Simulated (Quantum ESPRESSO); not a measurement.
Output of a Quantum ESPRESSO run (abridged):

```
     file Zn.pbe-dn-kjpaw_psl.1.0.0.UPF: wavefunction(s)  4S 3D renormalized
     Message from routine setup:
     using ibrav=0 with symmetry is DISCOURAGED, use correct ibrav instead
     G-vector sticks info
     --------------------
     sticks:   dense  smooth     PW     G-vecs:    dense   smooth      PW
     Sum         583     379    121                36581    19811    3403

     bravais-lattice index     =            0
     lattice parameter (alat)  =       5.3052  a.u.
     unit-cell volume          =     416.0662 (a.u.)^3
     number of atoms/cell      =            4
     number of atomic types    =            1
     number of electrons       =        48.00
     number of Kohn-Sham states=           29
     kinetic-energy cutoff     =      50.0000  Ry
     charge density cutoff     =     300.0000  Ry
     scf convergence threshold =      1.0E-11
     mixing beta               =       0.7000
     number of iterations used =            8  plain     mixing
     Exchange-correlation= SLA  PW   PBX  PBC
                           (   1   4   3   4   0   0   0)

     crystal axes: (cart. coord. in units of alat)
               a(1) = (   1.000000   0.000000   0.000000 )
               a(2) = (  -0.500000   0.866025   0.000000 )
               a(3) = (   0.000000   0.000000   3.217507 )

     reciprocal axes: (cart. coord. in units 2 pi/alat)
               b(1) = (  1.000000  0.577350 -0.000000 )
               b(2) = (  0.000000  1.154701  0.000000 )
               b(3) = (  0.000000 -0.000000  0.310800 )

     ./Zn.pbe-dn-kjpaw_psl.1.0.0.UPF
     Pseudo is Projector augmented-wave + core cor, Zval = 12.0
     Shape of augmentation charge: PSQ
     Using radial grid of 1201 points,  6 beta functions with:
     Q(r) pseudized with 0 coefficients

     atomic species   valence    mass     pseudopotential
     Zn               12.00    65.38000     Zn( 1.00)

     24 Sym. Ops., with inversion, found (12 have fractional translation)

   Cartesian axes

     site n.     atom                  positions (alat units)
         1        Zn     tau(   1) = (   0.0000000   0.0000000   0.0000000  )
         2        Zn     tau(   2) = (   0.0000000   0.0000000   1.6087536  )
         3        Zn     tau(   3) = (   0.0000000   0.5773503   0.8043768  )
         4        Zn     tau(   4) = (   0.5000000   0.2886751   2.4131304  )

     number of k points=    32  Fermi-Dirac smearing, width (Ry)=  0.0073
                       cart. coord. in units 2pi/alat
        k(    1) = (   0.0000000   0.0000000   0.0000000), wk =   0.0055096
        k(    2) = (   0.0000000   0.0000000   0.1035999), wk =   0.0110193
        k(    3) = (   0.0000000   0.1049728   0.0000000), wk =   0.0330579
   [... 29 lines left out ...]

     Dense  grid:    36581 G-vectors     FFT dimensions: (  30,  30,  96)

     Smooth grid:    19811 G-vectors     FFT dimensions: (  24,  24,  80)

     Initial potential from superposition of free atoms

     starting charge      47.9857, renormalised to      48.0000

     Self-consistent Calculation

     iteration #  1     ecut=    50.00 Ry     beta= 0.70
     Davidson diagonalization with overlap
     ethr =  1.00E-02,  avg # of iterations =  2.9

     Threshold (ethr) on eigenvalues was too large:
     Diagonalizing with lowered threshold

     Davidson diagonalization with overlap
     ethr =  2.55E-05,  avg # of iterations =  7.2

     total energy              =    -974.87382143 Ry
     estimated scf accuracy    <       0.01023348 Ry

     iteration #  2     ecut=    50.00 Ry     beta= 0.70
     Davidson diagonalization with overlap
     ethr =  2.13E-05,  avg # of iterations =  2.1

     total energy              =    -974.87561252 Ry
     estimated scf accuracy    <       0.00895725 Ry

     iteration #  3     ecut=    50.00 Ry     beta= 0.70
     Davidson diagonalization with overlap
     ethr =  1.87E-05,  avg # of iterations =  2.0

     total energy              =    -974.87754532 Ry
     estimated scf accuracy    <       0.00020796 Ry

   [... 6 blocks of this kind left out ...]

     iteration # 10     ecut=    50.00 Ry     beta= 0.70
     Davidson diagonalization with overlap
     ethr =  2.00E-12,  avg # of iterations =  1.2

     total energy              =    -974.87757357 Ry
     estimated scf accuracy    <          4.6E-10 Ry

     iteration # 11     ecut=    50.00 Ry     beta= 0.70
     Davidson diagonalization with overlap
     ethr =  9.54E-13,  avg # of iterations =  2.0

     End of self-consistent calculation

          k = 0.0000 0.0000 0.0000 (  2433 PWs)   bands (ev):

     0.6067   2.2438   2.2461   2.6270   3.3254   3.3254   3.3337   3.3337
     3.3627   3.4283   3.4283   3.4304   3.4304   3.5049   3.5106   3.6311
     3.6311   3.7592   3.7592   3.8299   3.8299   3.9758   3.9758   8.1036
     9.6505  18.3941  18.3957  25.4226  25.4227

          k = 0.0000 0.0000 0.1036 (  2444 PWs)   bands (ev):

     0.8184   1.4280   2.6141   2.6368   3.3233   3.3444   3.3461   3.3461
     3.3506   3.3506   3.4001   3.4001   3.4022   3.4022   3.6636   3.6636
     3.7205   3.7205   3.8815   3.8815   3.9487   3.9487   4.5679   6.3931
    11.7771  14.8907  22.2240  25.5846  25.5847

   [... 30 blocks of this kind left out ...]

     the Fermi energy is    10.9164 ev

!    total energy              =    -974.87757357 Ry
     estimated scf accuracy    <          5.2E-13 Ry
     smearing contrib. (-TS)   =      -0.00181224 Ry
     internal energy E=F+TS    =    -974.87576132 Ry

     The total energy is F=E-TS. E is the sum of the following terms:
     one-electron contribution =    -233.83031684 Ry
     hartree contribution      =     183.13278731 Ry
     xc contribution           =    -188.71196593 Ry
     ewald contribution        =    -353.72951193 Ry
     one-center paw contrib.   =    -381.73675393 Ry

     convergence has been achieved in  11 iterations

     Forces acting on atoms (cartesian axes, Ry/au):

     atom    1 type  1   force =     0.00000000    0.00000000   -0.00000000
   [... zero for the other atoms too ...]

     Total force =     0.000000     Total SCF correction =     0.000000

          total   stress  (Ry/bohr**3)                   (kbar)     P=      -40.69
  -0.00031952   0.00000000   0.00000000          -47.00        0.00        0.00
   0.00000000  -0.00031952   0.00000000            0.00      -47.00        0.00
   0.00000000   0.00000000  -0.00019081            0.00        0.00      -28.07

   JOB DONE.
```

Problem. What input produced this log?

Solution. Other spellings and defaults could give the same log, and not every line can be read from it. The input that was run (DFT, PBE, plane waves, PSlibrary PAW (PBE) pseudopotentials):

```fortran
&CONTROL
    calculation = 'scf',
    prefix = 'scf',
    outdir = './work',
    pseudo_dir = './',
    tprnfor = .true.,
    tstress = .true.,
/
&SYSTEM
    ibrav = 0,
    celldm(1) = 5.3052285537,
    nat = 4,
    ntyp = 1,
    ecutwfc = 50,
    ecutrho = 300,
    occupations = 'smearing',
    smearing = 'fermi-dirac',
    degauss = 0.0073499,
/
&ELECTRONS
    conv_thr = 1.0e-11,
/
ATOMIC_SPECIES
Zn    65.3800  Zn.pbe-dn-kjpaw_psl.1.0.0.UPF
CELL_PARAMETERS {alat}
   1.0000000000     0.0000000000     0.0000000000
  -0.5000000000     0.8660254038     0.0000000000
   0.0000000000     0.0000000000     3.2175071370
ATOMIC_POSITIONS {bohr}
Zn    0.0000000000    0.0000000000    0.0000000000
Zn    0.0000000000    0.0000000000    8.5348053675
Zn    0.0000000000    3.0629751336    4.2674026838
Zn    2.6526142768    1.5314875668   12.8022080513
K_POINTS {automatic}
11 11 3  0 0 0
```

The starting cell was generated: these elements placed on a structure prototype, without a prior relaxation; it need not be a known phase or ordering of this composition. Its lattice was rescaled by a random factor within 2.5 % of one. With a pressure of about -4 GPa the cell is away from its equilibrium volume at this level.
